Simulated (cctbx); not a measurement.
## Symmetry from intensities

Cell: a = 4.7160 Å, b = 7.8440 Å, c = 8.2950 Å, α = 90.00°, β = 90.00°, γ = 90.00°. Expected content of the cell: W2 Ru8 Fe4 Cr12.

Simulated single-crystal data (cctbx): Mo Kα, λ = 0.71073 Å, to d = 0.84 Å, 95 % of the full sphere, strongest reflection 5000 counts, noise from counting, a 1.5 % proportional error and a noise floor of 4 counts (s.d.); no absorption, some extinction.

Tests on the unmerged data give:

```text
2081 reflections to d = 0.844 A
centring   violations  <I/sigma> of those
    A        443 of  1040      5.7
    B        495 of  1032      5.5
    C        430 of  1028      5.7
    I          0 of  1041      0.0
    R        605 of  1393      6.8
    F        684 of  1550      5.6
Laue class    unique    Rint  (classes that these axes allow; Friedel mates merged)
I 1 2/m 1         295   0.032
I 1 1 2/m         295   0.033
I 2/m 1 1         308   0.030
I m m m           177   0.034
space group    extra absences  I>4sigma  <I/sigma>
I 2 2 2                 0          0         -  acentric
I 21 21 21              0          0         -  acentric
I m m 2                 0          0         -  acentric
I 2 m m                 0          0         -  acentric
I m 2 m                 0          0         -  acentric
I m m m                 0          0         -  centric
Wilson B = 0.24 A^2   <|E^2-1|> = 0.838 (0.968 centric, 0.736 acentric)   E^2>4: 1.1 %
shell (A)         n   <I/sigma>
 5.70 - 1.68     28     41.3
 1.68 - 1.34     23     30.3
 1.34 - 1.17     20     34.4
 1.17 - 1.06     24     25.5
 1.06 - 0.99     19     38.6
 0.99 - 0.93     20     23.7
 0.93 - 0.88     20     27.7
 0.88 - 0.85     23     26.5
```

**Question.** What are the lattice type, the Laue class and the likely space group?

The reflections that I centring forbids are absent (⟨I/σ⟩ near 0), so the lattice is I.

Rint stays low (0.030 to 0.034) up to I m m m, the highest class in these axes.

6 settings pass the absence test. No glide or screw absences show, which leaves I 2 2 2, I 21 21 21, I m m 2, I 2 m m, I m 2 m and I m m m.

⟨|E²−1|⟩ = 0.838 lies between the two ideal values. The Wilson B of 0.24 Å² means U ≈ 0.0030 Å².

The true group is Immm (no. 71), Laue class mmm, centrosymmetric. The tables only narrow the choice to the tied entries; cell content, site symmetry and trial solutions must settle it.

This is a model crystal, built by substitution and not relaxed, with assumed displacement parameters.

Run time: 0.22 s on 1 thread of Arm Neoverse V2, shared host (cctbx, space-group search, Cr6Fe2Ru4W).

[Logs are printed without paths, hosts, clocks, repeated set-up lines and the standing remarks that a program may print on its own settings, such as how far it seeks lower states.]
